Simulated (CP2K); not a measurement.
A user runs CP2K on Li2O (Fm-3m, 3 atoms in the cell) and asks whether the run is sound. The aim is a self-consistent single point with DFT PBEsol, GPW, DZVP-MOLOPT-PBE-GTH basis, GTH-PBE potentials (POTENTIAL_UZH).

Cell that was meant: a = 3.2907 Å, b = 3.2907 Å, c = 3.2907 Å, α = 60.00°, β = 60.00°, γ = 60.00°.

Part of the input:

```
  &DFT
    BASIS_SET_FILE_NAME BASIS_MOLOPT_UZH
    POTENTIAL_FILE_NAME POTENTIAL_UZH
    CHARGE -2
    &QS
      METHOD GPW
      EPS_DEFAULT 1E-10
```

Output, abridged:

```
 GLOBAL| Method name                                                        CP2K
   [... lines left out ...]
                        No outer SCF

 Extrapolation method: initial_guess

 Number of electrons:                                                         14
 Number of occupied orbitals:                                                  7
 Number of molecular orbitals:                                                11

 Number of orbital functions:                                                 25
 Number of independent orbital functions:                                     25
 SCF WAVEFUNCTION OPTIMIZATION

  Step     Update method      Time    Convergence         Total energy    Change
     1 NoMix/Diag. 0.30E+00      -     5.72013247       -32.3919098963 -3.24E+01
     2 Broy./Diag. 0.30E+00      -     1.51554568       -32.8474467895 -4.56E-01
     3 Broy./Diag. 0.30E+00      -     1.01879349       -31.0929692993  1.75E+00
     4 Broy./Diag. 0.30E+00      -     0.80389556       -30.3960591551  6.97E-01
     5 Broy./Diag. 0.30E+00      -     0.03308819       -30.3804686758  1.56E-02
     6 Broy./Diag. 0.30E+00      -     0.02451072       -30.3849611569 -4.49E-03
     7 Broy./Diag. 0.30E+00      -     0.00006505       -30.3825232333  2.44E-03
     8 Broy./Diag. 0.30E+00      -     0.00004304       -30.3830583674 -5.35E-04
     9 Broy./Diag. 0.30E+00      -     0.00000106       -30.3830415590  1.68E-05
    10 Broy./Diag. 0.30E+00      -     0.00000174       -30.3830395377  2.02E-06
    11 Broy./Diag. 0.30E+00      -     0.00000001       -30.3830393710  1.67E-07
  *** SCF run converged in    11 steps ***

  Overlap energy of the core charge distribution:               0.00000000000011
  Self energy of the core charge distribution:                -54.24397074960001
  Core Hamiltonian energy:                                     14.15673665737595
  Hartree energy:                                              17.65464862054976
  Exchange-correlation energy:                                 -7.95041700663499
  Electronic entropic energy:                                  -0.00003689266367
  Fermi energy:                                                 0.34132485678432

  Total energy:                                               -30.38303937097710
  Total energy (extrapolated to T->0):                        -30.38302092464526

   [... lines left out ...]
 STRESS|                        x                   y                   z
 STRESS|      x        1.34895776967E+06   8.67082381227E+00   6.13119649003E+00
 STRESS|      y        8.67082381227E+00   1.34894775124E+06   4.53851711297E+00
 STRESS|      z        6.13119649003E+00   4.53851711297E+00   1.34894463507E+06
 STRESS| 1/3 Trace                                             1.34895005199E+06
```

Q: Is this run sound? If not, what is wrong?

A: The run is not sound. The fault is an unintended net charge. A charged periodic cell changes the electron count and is neutralised by a uniform background, so energy, forces and pressure belong to another system. To fix it, remove the charge. The run converged in 11 iterations without an error; against the sound input the pressure goes from -1.90 to 134.9 GPa and no clean gap remains on the mesh (levels overlap or are partly filled), against 4.96 eV before.

The sound input it was made from differs as follows (other fixes are possible):
```diff
-    CHARGE -2
```

With that input, the run converged in 11 iterations: free energy E − TS -841.9331 eV; top of the valence band (on the code's own zero) 1.26 eV; gap on the k-point mesh 4.96 eV; pressure -1.90 GPa (DFT PBEsol, GPW, DZVP-MOLOPT-PBE-GTH basis, GTH-PBE potentials (POTENTIAL_UZH)).

On the sound input: the starting cell comes from a database of computed structures (which also holds hypothetical and non-ambient phases and stackings), without a prior relaxation at this level. Values carry the incompleteness of an atom-centred basis. The potentials were made for another functional than the one used.
